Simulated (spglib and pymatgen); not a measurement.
## Zn(InS2)2 in P-3m1

Space group P-3m1 (No. 164); a = b = 3.9236 Å, c = 26.6088 Å, α = β = 90.00°, γ = 120.00°

| atom | site | symmetry | x | y | z |
|---|---|---|---|---|---|
| Zn | 2d | 3m. | 0.6667 | 0.3333 | 0.4216 |
| In | 2d | 3m. | 0.3333 | 0.6667 | 0.1061 |
| In | 2c | 3m. | 0.0000 | 0.0000 | 0.2576 |
| S | 2d | 3m. | 0.3333 | 0.6667 | 0.4282 |
| S | 2d | 3m. | 0.3333 | 0.6667 | 0.1967 |
| S | 2d | 3m. | 0.6667 | 0.3333 | 0.0633 |
| S | 2d | 3m. | 0.6667 | 0.3333 | 0.3030 |

In the conventional cell, repeated periodically, the In atom at (0.0000, 0.0000, 0.2576) of the first cell is replaced by Sc; no atom relaxes.

Which space group has the crystal after this change?

Trigonal, point group 3m (order 6, from 12), Pearson symbol hP14. Geometry alone; nothing is said of energy. Sites in one of the equivalent settings:

Space group P3m1 (No. 156); a = 3.924 Å, b = 3.924 Å, c = 26.609 Å, α = 90.00°, β = 90.00°, γ = 120.00°

```
atom  site  symmetry       x       y       z
----  ----  --------  ------  ------  ------
Zn      1b       3m.  0.3333  0.6667  0.5784
Zn      1c       3m.  0.6667  0.3333  0.4216
In      1b       3m.  0.3333  0.6667  0.1061
In      1c       3m.  0.6667  0.3333  0.8939
In      1a       3m.  0.0000  0.0000  0.7424
Sc      1a       3m.  0.0000  0.0000  0.2576
S       1c       3m.  0.6667  0.3333  0.5718
S       1b       3m.  0.3333  0.6667  0.4282
S       1b       3m.  0.3333  0.6667  0.1967
S       1c       3m.  0.6667  0.3333  0.8033
S       1c       3m.  0.6667  0.3333  0.0633
S       1b       3m.  0.3333  0.6667  0.9367
S       1c       3m.  0.6667  0.3333  0.3030
S       1b       3m.  0.3333  0.6667  0.6969
```

Structure: Materials Project mp-21409, relaxed with DFT. Worked out with spglib and pymatgen to 0.01 Å.
